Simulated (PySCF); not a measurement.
Gas-phase reaction: In(CH₃)₃ + C₂H₄ ⇌ InCH₃ + C₄H₁₀ (n-butane)

Method: PySCF energies plus ideal-gas RRHO corrections (1 bar). † marks an energy on the PBE0/def2-TZVP geometry and frequencies; other levels use their own. MP2 freezes the core. All species are closed-shell singlets. In: scalar-relativistic def2 core potential, no spin-orbit coupling. InCH₃: computed as isolated molecules; such fragments, hydroxides, amides, oligomers or adducts are transient or little studied in the gas. MP2 isn't extrapolated to the basis-set limit.

```tsv
level	ΔH°(298 K), kJ
HF/def2-TZVP†	-110
MP2/def2-SVP†	?
PBE0/def2-SVP†	-141
PBE0/def2-TZVP	?
r2SCAN/def2-TZVP†	-99
LDA/def2-TZVP†	?
```

Question: What belongs in the gaps?

Answer: 
- MP2/def2-SVP†, ΔH°(298 K), kJ: -121
- PBE0/def2-TZVP, ΔH°(298 K), kJ: -113
- LDA/def2-TZVP†, ΔH°(298 K), kJ: -122
